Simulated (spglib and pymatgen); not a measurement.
Space group R-3m, hexagonal axes (No. 166); a = 13.597 Å, b = 13.597 Å, c = 14.836 Å, α = 90.00°, β = 90.00°, γ = 120.00°

```
atom  site  symmetry       x       y       z
----  ----  --------  ------  ------  ------
Si     36i         1  0.0002  0.2288  0.1043
O      18f        .2  0.0000  0.2626  0.0000
O      18h        .m  0.1983  0.0991  0.1211
O      18h        .m  0.1201  0.2401  0.1303
O      18g        .2  0.3526  0.3526  0.5000
```

Primitive lattice vectors (Å):
```
 6.7985   3.9251   4.9453
-6.7985   3.9251   4.9453
 0.0000  -7.8502   4.9453
```

Task: Give the reciprocal lattice vectors (with 2π) and the volume of the Brillouin zone.

Result: rows in 1/Å:
```
 0.4621   0.2668   0.4235
-0.4621   0.2668   0.4235
 0.0000  -0.5336   0.4235
```

Zone volume 0.3133 Å⁻³.

Task: Reduce the Γ-centred 4×4×4 Monkhorst–Pack mesh by symmetry and time reversal: how many points are left?

Result: 13 of 64.

Coordinates from mp-17909 of the Materials Project (computed, not measured). (spglib and pymatgen; tolerance 0.01 Å.)
